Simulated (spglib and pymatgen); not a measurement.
An unreduced description of a crystal follows.

```
CELL_PARAMETERS angstrom
     -1.06339     0.00489     5.96932
     -3.63815     4.81108    -0.61723
     -5.08936    -0.83480     3.18829
ATOMIC_POSITIONS crystal
  Cd 0.34189 0.18472 0.92562
  Cd 0.00856 0.85139 0.92562
  Cd 0.00856 0.35139 0.42562
  Cd 0.34189 0.68472 0.42562
  Gd 0.67523 0.26805 0.17562
  Gd 0.67523 0.76805 0.67562
```

### Question
Determine the space group and list the independent atoms.

### Answer
Hexagonal, point group 6/mmm, Pearson symbol hP3; the primitive cell holds 3 atoms. Sites, in one of the equivalent choices of origin:

Space group P6/mmm (No. 191); a = b = 4.965 Å, c = 3.481 Å, α = β = 90.00°, γ = 120.00°

```tsv
atom	site	symmetry	x	y	z
Gd	1a	6/mmm	0.0000	0.0000	0.0000
Cd	2d	-6m2	0.3333	0.6667	0.5000
```

Structure: Materials Project mp-20965, relaxed with DFT. (spglib and pymatgen; tolerance 0.01 Å.)
